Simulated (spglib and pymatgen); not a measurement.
PmNd3 structure problem

Space group P6₃/mmc (No. 194); a = 7.506 Å, b = 7.506 Å, c = 5.875 Å, α = 90.00°, β = 90.00°, γ = 120.00°

```csv
atom,site,symmetry,x,y,z
Pm,2d,-6m2,0.6667,0.3333,0.2500
Nd,6h,mm2,0.1667,0.3334,0.2500
```

Which reflections appear in the electron diffraction pattern down [1 -1 0]?

one of each Friedel pair, out to 0.86 1/Å (kinematic intensities, thin crystal, no double diffraction; above 0.5 % of the strongest):

| hkl | g (1/Å) | d (Å) | I (%) |
|---|---|---|---|
| 002 | 0.340 | 2.938 | 100 |
| 220 | 0.533 | 1.876 | 47 |
| 222 | 0.632 | 1.581 | 34 |
| 2 2 -2 | 0.632 | 1.581 | 34 |
| 004 | 0.681 | 1.469 | 29 |
| 224 | 0.865 | 1.157 | 17 |
| 2 2 -4 | 0.865 | 1.157 | 17 |

Structure: Materials Project mp-1186246, relaxed with DFT. (spglib and pymatgen; tolerance 0.01 Å.)
